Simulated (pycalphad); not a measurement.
An equivalent pycalphad script:

```python
from pycalphad import Database, equilibrium, calculate, variables as v
import numpy as np
db = Database('COST507.tdb')
comps = ['CU', 'Y', 'VA']
phases = ['BCC_A2', 'CU2Y_H', 'CU2Y_R', 'CU4Y', 'CU6Y', 'CU7Y2', 'CUY', 'FCC_A1', 'HCP_A3', 'LIQUID']
eq = equilibrium(db, comps, phases, {v.X('Y'): 0.1387, v.T: np.arange(2000, 499, -75), v.P: 101325, v.N: 1}, output=['HM', 'SM'])
```

All values are pycalphad results on the COST 507 light-alloy database (1999) (1 atm), not direct measurements. These are 1990s assessments: newer ones move some temperatures and phases. Phase fractions are per mole of atoms. Kinetics are ignored, which matters at the lower temperatures.

Results at three of the temperatures:

```
T = 2000.00 K, P = 101325 Pa, N = 1 mol of atoms
G = -146648 J/mol, H = 51096 J/mol, S = 98.87 J/(mol K)  (SER reference)
chemical potentials (J/mol): Cu -133588, Y -227753
phase             fraction      x(Cu)       x(Y)
LIQUID              1.0000     0.8613     0.1387
```

```
T = 1250.00 K, P = 101325 Pa, N = 1 mol of atoms
G = -77850 J/mol, H = 26454 J/mol, S = 83.44 J/(mol K)  (SER reference)
chemical potentials (J/mol): Cu -66131, Y -150621
phase             fraction      x(Cu)       x(Y)
LIQUID              1.0000     0.8613     0.1387
```

```
T = 1175.00 K, P = 101325 Pa, N = 1 mol of atoms
G = -71734 J/mol, H = 12959 J/mol, S = 72.08 J/(mol K)  (SER reference)
chemical potentials (J/mol): Cu -59201, Y -149561
phase             fraction      x(Cu)       x(Y)
CU6Y                0.9071     0.8592     0.1408
LIQUID              0.0929     0.8823     0.1177
```

Changes of the phase set, refined by bisection:

```csv
T (°C),phases above,phases below
920.3,liquid,CU4Y + liquid
910.7,CU4Y + liquid,CU6Y + liquid
898.4,CU6Y + liquid,CU6Y
461.6,CU6Y,CU6Y + fcc
```

Database names, with the compositions (at.%) that they take in these runs: CU6Y: Cu 85 Y 14.
